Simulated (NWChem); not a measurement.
```csv
,SMILES,formula,geometry optimised at
A,[NH2][Ge@@H]1[N]=C[O]1,CH4GeN2O,PBE0/def2-SVP
B,C1=C[O][GeH2][O]1,C2H4GeO2,PBE0/def2-SVP
C,[SiH2](O)[O][GeH3],GeSiH6O2,PBE0/def2-SVP
D,C[S][Be][O][SiH3],CH6BeOSSi,PBE0/def2-SVP
```

Rank by dipole moment, lowest first, as NWChem gives it at PBE/STO-3G. Flexible species stand in one conformer each, which need not be the lowest.

C (0.79 D), B (1.37 D), D (1.84 D), A (3.24 D)
